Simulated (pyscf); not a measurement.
Optimised with ωB97X-D3(BJ)/def2-SVP in PySCF.

Question: For `[SiH3][SiH2][SiH]([SiH3])[Cl]` + `[H][H]` → `[SiH3][SiH2][SiH2][SiH3]` + `[ClH]`, a four-centre exchange (singlet surface; Cl–Si, H–H broken, H–Si, Cl–H formed), PBE/def2-TZVP gives ΔE‡ = 42.6 kcal/mol and ΔE = +15.5 kcal/mol (zero: the separated reactants). In which direction and how far do r²SCAN/def2-TZVP, PBE0-D3(BJ)/def2-TZVP, ωB97M-D3(BJ)/def2-TZVP move these?

Answer: r²SCAN: ΔE‡ = 45.4 kcal/mol, ΔE = +17.1 kcal/mol; PBE0-D3(BJ): ΔE‡ = 43.9 kcal/mol, ΔE = +16.5 kcal/mol; ωB97M-D3(BJ): ΔE‡ = 46.2 kcal/mol, ΔE = +16.3 kcal/mol. PBE's barrier lies under all of them, by 1.2 to 3.5 kcal/mol. Its reaction energy lies under all of them, by 0.9 to 1.7 kcal/mol. At the saddle there is also a short H–Si contact that neither side keeps. One saddle was located; it need not be the lowest between these sides.
